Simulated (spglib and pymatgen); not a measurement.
Space group P2₁/c (No. 14); a = 7.3982 Å, b = 9.9129 Å, c = 6.3575 Å, α = γ = 90.00°, β = 107.29°

| atom | site | symmetry | x | y | z |
|---|---|---|---|---|---|
| Na | 4e | 1 | 0.2323 | 0.7176 | 0.0984 |
| Bi | 4e | 1 | 0.2902 | 0.1310 | 0.4558 |
| Te | 2a | -1 | 0.0000 | 0.0000 | 0.0000 |
| Te | 2b | -1 | 0.5000 | 0.5000 | 0.5000 |
| O | 4e | 1 | 0.5081 | 0.0507 | 0.3002 |
| O | 4e | 1 | 0.7771 | 0.0445 | 0.1110 |
| O | 4e | 1 | 0.4600 | 0.3164 | 0.3944 |
| O | 4e | 1 | 0.0974 | 0.1792 | 0.1018 |
| O | 4e | 1 | 0.1344 | 0.9310 | 0.2861 |

### Question
Expand the sites to the full conventional cell.

### Answer
32 atoms, in fractional coordinates:

```tsv
atom	x	y	z
Na	0.2323	0.7176	0.0984
Na	0.2323	0.7824	0.5984
Na	0.7677	0.2176	0.4016
Na	0.7677	0.2824	0.9016
Bi	0.2902	0.1310	0.4558
Bi	0.2902	0.3690	0.9558
Bi	0.7098	0.6310	0.0442
Bi	0.7098	0.8690	0.5442
Te	0.0000	0.0000	0.0000
Te	0.0000	0.5000	0.5000
Te	0.5000	0.0000	0.0000
Te	0.5000	0.5000	0.5000
O	0.4919	0.5507	0.1998
O	0.4919	0.9493	0.6998
O	0.5081	0.0507	0.3002
O	0.5081	0.4493	0.8002
O	0.2229	0.5445	0.3890
O	0.2229	0.9555	0.8890
O	0.7771	0.0445	0.1110
O	0.7771	0.4555	0.6110
O	0.4600	0.1836	0.8944
O	0.4600	0.3164	0.3944
O	0.5400	0.6836	0.6056
O	0.5400	0.8164	0.1056
O	0.0974	0.1792	0.1018
O	0.0974	0.3208	0.6018
O	0.9026	0.6792	0.3982
O	0.9026	0.8208	0.8982
O	0.1344	0.5690	0.7861
O	0.1344	0.9310	0.2861
O	0.8656	0.0690	0.7139
O	0.8656	0.4310	0.2139
```

Structure: Materials Project mp-1221124, relaxed with DFT. (spglib and pymatgen; tolerance 0.01 Å.)
